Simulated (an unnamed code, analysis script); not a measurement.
Computed results, one entry a study. Some values are withheld and marked by numbers in brackets.

```xyz
5
Lattice="3.852 0.000 0.000 -1.926 3.336 0.000 0.000 0.000 7.126" Properties=species:S:1:pos:R:3 pbc="T T T" subject="SrMn2P2: spin spirals and exchange" method="PBE, PAW set soft_2; spin spirals by the generalised Bloch theorem, no spin–orbit coupling (and 2 further levels or steps)" program="unnamed code and analysis script 1" settings_of_one_run="cutoff 420 eV, 12×12×4 k-mesh, Fermi-Dirac occupations, smearing width 0.05 eV, cone angle 90 °, wavevectors 8, starting moments 0 2.56 -2.56 0 0 μB" notes="At some q the unlocked sublattices turned against each other, and such points are left out of a fit. No spin model is given, since this treatment keeps to cells with one magnetic atom. States with other phases between the sublattices can lie lower than any point of this path." lowest_point_of_the_path="[1]" highest_point="60.6 meV a magnetic atom"
Sr    0.000    0.000    0.000
Mn    1.926    1.112    2.763
Mn    0.000    2.224    4.363
P     1.926    1.112    5.030
P     0.000    2.224    2.095
```

Q: Give the missing entries.

[1] lowest point of the path (SrMn2P2): q = (0.167, 0, 0), -1.19 meV a magnetic atom from q = 0. The lowest point, q = (0.167, 0, 0), gains only 1.2 meV a magnetic atom, so little that mesh and basis steps could decide it.

Wall times in the study that this comes from, which may hold more runs than are used here (unnamed code, SrMn2P2, 5 atoms, cutoff 420 eV), on shared hosts:

| run | level | k-mesh | hardware | runs | wall time |
| --- | --- | --- | --- | --- | --- |
| SCF | PBE, spin-polarised | 8×8×4 | 1 thread of Arm Neoverse V2 | 2 | 22 to 31 s each |
| SCF, from a saved state | PBE, spin-polarised | 12×12×6 | 4 threads of Arm Neoverse V2 | 1 | 14 s |
| SCF, from a saved state | PBE, spin spiral | 12×12×4 | 1 thread of Arm Neoverse V2 | 8 | 2 to 23 min each |

Each time is that of one step. Some steps read the files of earlier runs, which need not all be listed here.

[Logs and program files are shortened in this print: banners, set-up blocks, solver, clock and traceback lines can be left out without a mark of their own.]

[Logs are printed without paths, hosts, clocks, repeated set-up lines and the standing remarks that a program may print on its own settings, such as how far it seeks lower states.]

[Hosts, paths, dates, database ids (printed as entryN), source tags and the programs' standing remarks are cut or masked in the printed files.]
